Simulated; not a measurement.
## What a tighter setting buys: basis.ecutwfc, ScCl₃ (Pm-3m, 4 atoms in the cell)

```xyz
4
Lattice="4.8116 0.0000 0.0000 0.0000 4.8116 0.0000 0.0000 0.0000 4.8116" Properties=species:S:1:pos:R:3 pbc="T T T"
Sc     0.0000     0.0000     0.0000
Cl     2.4058     0.0000     0.0000
Cl     0.0000     0.0000     2.4058
Cl     0.0000     2.4058     0.0000
```

Method: LDA (PW92), default PAW files made with PBE (plane waves).

Base settings: basis.ecutwfc = 420 eV; kpoints.mp_grid.grid = 5 5 5; hamiltonian.xc = lda; hamiltonian.pseudopotentials = {kind: paw} (the program's default PAW files); scf.occupations.method = fermi_dirac; scf.occupations.width = 0.1 eV.

Misses are taken against the tightest run, 840 eV, which need not be fully converged itself. The energy is the free energy per atom.

The count of work is k-points × plane waves × bands × iterations; it is no time, and leaves out set-up, grids and terms that scale otherwise. 

The program's pressure holds its estimate of the finite-basis (Pulay) stress, which hides part of the cutoff error; the uncorrected pressure shows it.

The starting cell was generated: these elements placed on a structure prototype, without a prior relaxation; it need not be a known phase or ordering of this composition. The program's pressure includes its estimate of the finite-basis (Pulay) stress. Another mesh or the band path of this cell gives a smaller gap, so this value is not converged in the mesh.

The runs (basis.ecutwfc): 170 eV | 210 eV | 250 eV | 295 eV | 335 eV | 380 eV | 420 eV | 485 eV | 545 eV | 630 eV | 735 eV | 840 eV.

Which is the coarsest setting among those run that, with all tighter ones, holds the energy within 20 meV/atom of the reference, and what does it save?

335 eV, off by 3.9 meV/atom; it needs 0.25 of the reference's count of work.

What does the step from 170 eV to 545 eV buy?

It takes the miss in the energy from 2600 to 0.18 meV/atom, for 4.9 times the count of work.

```csv
basis.ecutwfc,energy less reference (meV/atom),pressure less reference (GPa),gap on the mesh less reference (eV),uncorrected pressure less reference (GPa),count of work / reference
170 eV,2555.89,-2.25,-0.043,-55.16,0.11
210 eV,701.67,0.17,0.015,-19.53,0.13
250 eV,157.61,0.22,-0.015,-5.72,0.17
295 eV,23.92,0.01,-0.004,-1.17,0.21
335 eV,3.91,0.00,-0.001,-0.23,0.25
380 eV,0.72,0.00,0.000,-0.02,0.30
420 eV,0.47,0.00,0.000,0.00,0.34
485 eV,0.34,0.00,0.000,0.00,0.44
545 eV,0.18,0.00,0.000,0.00,0.52
630 eV,0.04,0.00,0.000,0.00,0.63
735 eV,0.01,0.00,0.000,0.00,0.81
840 eV,0.00,0.00,0.000,0.00,1.0
```

Keys are those of the program.
